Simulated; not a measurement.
Input (HF/3-21G): The .json file is the Basis Set Exchange's 3-21G.

Input for the program:
```yaml
crystal:
  periodic: [false, false, false]
  atoms:
    - {symbol: C, position_ang: [0.39043054, 0.50840687, 0.00516709]}
    - {symbol: C, position_ang: [0.08497288, -0.79773978, -0.00832310]}
    - {symbol: O, position_ang: [0.68529407, 1.62785134, 0.01671876]}
    - {symbol: O, position_ang: [-1.15642447, -1.22664547, -0.01240053]}
    - {symbol: H, position_ang: [0.91662260, -1.47364945, -0.01560972]}
basis:
  gaussian:
    orbitals: 3-21G.json
hamiltonian:
  xc: {name: HF}
magnetization: {spin_polarized: true, initial_magnetization: 1}
phonons: {temperatures: {t_min: 298.15, t_max: 298.15, t_step: 100}}
```

Problem. Which harmonic wavenumbers does it give?

Solution. 269, 470, 769, 861, 1121, 1180, 1509, 2299, 3353 cm⁻¹ (unscaled; negative means imaginary).

The determinant is spin-contaminated: <S^2> is 0.86 against 0.75 for a pure state.
